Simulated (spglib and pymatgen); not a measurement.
Nd$_{3}$(P$_{3}$Pd$_{10}$)$_{2}$ in Fm-3m

```cif
data_Nd12P24Pd80
_chemical_formula_sum 'Nd12 P24 Pd80'
_space_group_name_H-M_alt 'Fm-3m'
_space_group_IT_number 225
_space_group_name_Hall '-F 4 2 3'
_cell_length_a 12.28609
_cell_length_b 12.28609
_cell_length_c 12.28609
_cell_angle_alpha 90.000
_cell_angle_beta 90.000
_cell_angle_gamma 90.000
loop_
_atom_site_label
_atom_site_type_symbol
_atom_site_symmetry_multiplicity
_atom_site_Wyckoff_symbol
_atom_site_fract_x
_atom_site_fract_y
_atom_site_fract_z
_atom_site_occupancy
Nd1 Nd 8 c 0.25000 0.25000 0.25000 1
Nd2 Nd 4 a 0.00000 0.00000 0.00000 1
P1 P 24 e 0.00000 0.00000 0.26267 1
Pd1 Pd 32 f 0.38606 0.38606 0.38606 1
Pd2 Pd 48 h 0.00000 0.17350 0.17350 1
```

Decompose the zone-centre vibrations into irreducible representations and say which are IR or Raman active.

Point group m-3m, 29 atoms in the primitive cell, 87 modes. Γ = 3A1g + A2g + 4Eg + 4T1g + 6T2g + 2A2u + 2Eu + 9T1u + 4T2u. Acoustic: T1u. IR active: 8T1u. Raman active: 3A1g + 4Eg + 6T2g. Silent: A2g + 4T1g + 2A2u + 2Eu + 4T2u. (Labels as in phonopy's character tables, standard setting.)

The structure is the DFT-relaxed one (GGA, GGA+U or r2SCAN) of Materials Project entry mp-1209966. (spglib and pymatgen; tolerance 0.01 Å.)
